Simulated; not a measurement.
# What Ba2Ge (model cell, started as cuprite) distorts into, part 3 of 3

Aim: this structure of Ba2Ge (model cell, started as cuprite) is to be tested for unstable modes, and one is followed downhill.

DFT PBEsol, scalar-relativistic, plane waves, PAW.

So far. Step 5 (Energy along the mode, all amplitudes (two of the runs …): The lowest of the steps tried is the last one, at 0.6 Å, 69.9 meV/atom below the parent; the bottom of the well need not coincide with a step. Step 7 (The new phase in its own primitive cell): The forces vanish by symmetry and the pressure is -0.003 GPa, within the tolerances set. The cell now holds 40.39 Å³/atom. The relaxed cell has a = 7.855 Å (conventional setting).

The structure was built from a prototype and need not be the compound's stable phase.

## (8) Modes of the new phase, k-mesh 10×10×10

A relaxed structure may still be a saddle point, so its zone-centre modes are computed. No field response is asked, since the mesh shows no gap.

input.yaml reads:

```yaml
crystal:
  lattice:
    - [0.0, 3.9275947553, 3.9275947553]
    - [3.9275947553, 0.0, 3.9275947553]
    - [3.9275947553, 3.9275947553, 0.0]
  atoms:
    - { symbol: Ge, position: [0.0, 0.0, 0.0] }
    - { symbol: Ba, position: [0.25, 0.25, 0.25] }
    - { symbol: Ba, position: [0.75, 0.75, 0.75] }
kpoints:
  mp_grid: { grid: [10, 10, 10] }
hamiltonian:
  xc: pbesol
scf:
  occupations: { method: methfessel_paxton, width: 0.2 }
output:
  eigenvalues: true
phonons:
  method: dfpt
```

Launch:

```bash
$ dft run input.yaml --threads 8 --pin off --max-ram 14336MiB --backend cpu --events-out ev --progress --plain --runs-dir out
```

Numbers of over 12 decimals in the logs are rounded to 6 here.

The program printed:

```text
zone centre: on kpoints.mp_grid the ground state, and the responses unless they are solved on pairs of k-points, stand on 102 of the mesh's 1000 k-points, reduced under 8 symmetry operations, with k and −k counted as one. Each operation leaves every solved displacement unchanged or reverses it
[...]
Crystal: 3 atoms, lattice volume = 121.174 Å³
Basis set: ecut = 420 eV, 2421 PW (Γ), exchange–correlation on 80×80×80 points (8 copies of the dense FFT grid, shifted against one another)
Bands: 21, of which v1, the nominal top of the filled ones, is band 17 counted from 1 (16 counted from 0)
Symmetry: 48 space group operations
k-points: 102 of 1000 (irreducible under 8 space group operations, time reversal used)
[...]
SCF iter   1: F=—  HF=-15980.149131 eV  |F-HF|=—  |Δ(HF+E_count)|=         —  Δρ=1.93e-3  dr2=7.24e-3  ethr=1.77e-3  ⟨swp⟩=6.3  Hψ=10797  notcnv=0
[...]
SCF iter  10: F=-15980.148963 eV  HF=-15980.148963 eV  |F-HF|=0.00e0  |Δ(HF+E_count)|=  1.20e-10  S|Δr|=    0.00e0  Δρ=5.91e-8  dr2=4.85e-12  ethr=1.00e-12  ⟨swp⟩=5.0  Hψ=11954  notcnv=0
SCF 1 converged in 10 iterations: F = -15980.148963 eV  dr2 = 4.85e-12
[...]
DFPT response loops at Γ: preconditioner auto → Kerker (q_TF=auto, 2.208 Å⁻¹) (partly filled bands, converged f_vac=0.009); β = 1.00, the filter's whole step (`scf.mixing.beta` (0.50) is not read by the response loops under this deck's `scf.mixing.preconditioner`; to damp them name `kerker` or `kerker_dos`, under which they read `scf.mixing.beta`, and type it under 1.00, their step now; both keys bind the ground state too); Broyden in place of MSR1
SCF converged after 10 iterations
[...]
Free energy (F): -15980.148963 eV
[...]
Internal energy: -15980.160115 eV  (E = F + TS)
E sigma→0 (E₀):  -15980.151751 eV
Entropy (-TS):   0.011152 eV (3.717 meV/atom)
Fermi energy:    7.542967 eV
[...]
--- Band table (eV; the first three rows and the last of 102) ---
  k-point 0: bands = [... 13 lower, 0.2617, 6.0628, 6.0628, 6.0628, 7.7368, 7.9319, 7.9319, 12.0629]
  k-point 1: bands = [... 13 lower, 0.3109, 5.9754, 6.1223, 6.1223, 8.0091, 8.0091, 8.0605, 11.4224]
  k-point 2: bands = [... 13 lower, 0.4357, 5.8943, 6.2906, 6.2906, 8.2337, 8.2337, 8.8123, 10.5670]
  k-point 101: bands = [... 13 lower, 0.8023, 6.2285, 6.7683, 7.2705, 7.8571, 9.1163, 9.1216, 10.1825]
--- Phonons (Γ-DFPT): 2 representative perturbations + reference, on 102 of 1000 k-points (Σ response iterations 6) ---
  k mesh reduced under 8 symmetry operations, with k and −k counted as one. Each operation leaves every solved displacement unchanged or reverses it
  ASR residual: 1.589e-5 → 0.000e0 eV/Å²; symmetrization residual: 6.329e-6 eV/Å²
  ASR residual per site (eV/Å²): 1.59e-5 9.71e-6 9.71e-6
  Γ frequencies (cm⁻¹): 0.00 0.00 0.00 73.00 73.00 73.00 110.34 110.34 110.34
  non-analytic LO–TO correction: not included (Born effective charges unavailable; polar crystals: no LO–TO splitting at Γ)
```

Wall time 10 s (8 threads of Arm Neoverse V2, shared host); peak memory 1.4 GiB; 71 s of CPU time.

This step gave:

```
sum-rule residual before enforcement                    : 1.59e-5 eV/Å²
highest optical mode at the zone centre (no LO-TO term) : 110.3 cm⁻¹
lowest optical zone-centre mode                         : 73 cm⁻¹
```

Patterns of degenerate modes are one choice out of their space. The modes at Γ (shares of kinetic energy by element, %):

```csv
mode,frequency (cm⁻¹),symmetry,Ge %,Ba %
1,0.0,acoustic,21,79
2,0.0,acoustic,21,79
3,0.0,acoustic,21,79
4,73.0,T2g,0,100
5,73.0,T2g,0,100
6,73.0,T2g,0,100
7,110.3,T1u,79,21
8,110.3,T1u,79,21
9,110.3,T1u,79,21
```

Displacements in mode 6 (73.0 cm⁻¹), the largest set to 1:
```
Ge1  0.00  0.00  0.00
Ba2  0.21  1.00  0.29
Ba3 -0.21 -1.00 -0.29
```

Displacements in mode 9 (110.3 cm⁻¹), the largest set to 1:
```
Ge1  0.00  1.00  0.00
Ba2  0.00 -0.26  0.00
Ba3  0.00 -0.26  0.00
```

Before it was imposed, the acoustic sum rule was missed by 1.6e-5 eV/Å². Small misses are needed for a sound result but don't prove that mesh and cutoff are converged. The lowest optical mode is real, 73.0 cm⁻¹.

## (9) The phases reached

The phases reached along the modes that were followed are set side by side.

Energies are those of the first relaxation, on the mesh of the frozen mode; space group, volume and gap are those of the last relaxation. Phases, by row:

```csv
mode frozen in,space group,energy from parent (meV/atom),volume (Å³/atom),gap on mesh (eV),lowest zone-centre optical mode (cm⁻¹),largest shift (Å)
parent,Pn-3m,0,59.75,0,–,–
"q = (0, 0, 0), 62i cm⁻¹",P4_2/mnm,-461.5,48.02,0,-16.8,0.902
"q = (0, 0, 0), 62i cm⁻¹",R3m,-362.2,42.16,0,-30.4,1.664
"q = (0, 0, 0), 62i cm⁻¹",P4/nmm,-605.1,37.6,0,24.9,1.228
"q = (-0.5, -0.5, -0.5), 41i cm⁻¹",I4_1/amd,-309.4,47.27,0,–,1.365
"q = (-0.5, -0.5, -0.5), 41i cm⁻¹",Fm-3m,-606.7,40.39,0,73,1.964
"q = (-0.5, -0.5, -0.5), 41i cm⁻¹",Fm-3m,-606.7,40.39,0,73,1.964
```

## (10) Summary of results

| Quantity | Value |
| --- | --- |
| unstable mode of the parent | q = (-0.5, -0.5, -0.5), 41i cm⁻¹ |
| depth at the lowest point sampled | 69.9 meV/atom |
| largest atomic shift at that point | 0.6 Å |
| space group reached (within 0.01 Å) | Fm-3m |
| energy gained over the parent (first relaxation, on the mesh of the frozen mode) | 607 meV/atom |
| volume per atom, phase reached | 40.4 Å³ |
| lowest optical zone-centre mode, phase reached | 73.0 cm⁻¹ |
| highest optical mode at the zone centre (no LO-TO term), phase reached | 110 cm⁻¹ |

In words: Along this mode the structure falls into Fm-3m, 607 meV/atom below the parent. At the parent's cell the well is 69.91 meV/atom deep on the steps tried, with its lowest point at a shift of 0.6 Å. That is the last step tried, so the steps alone don't bracket the bottom of the well. Relaxing atoms and cell changes the gain by +536.76 meV/atom against the lowest step (energies at zero smearing). Most of the total comes from this relaxation. The new phase has no imaginary mode at the zone centre of its cell; other wavevectors were not checked. Of the 6 patterns followed to their end from this parent, this one reaches the lowest energy. Each path keeps the symmetry of its pattern, so a lower phase may lie along a pattern not tried. With no gap, or one that is small against the smearing, the frequencies hang on the k mesh and the smearing, most of all near Kohn anomalies. Spin-orbit coupling is left out, which can matter for the heavy elements here. The starting cell was built on a prototype and not taken from a measurement, so the phase need not exist.

[Logs are printed without paths, hosts, clocks, repeated set-up lines and the standing remarks that a program may print on its own settings, such as how far it seeks lower states.]

[Hosts, paths, dates, database ids (printed as entryN), source tags and the programs' standing remarks are cut or masked in the printed files.]
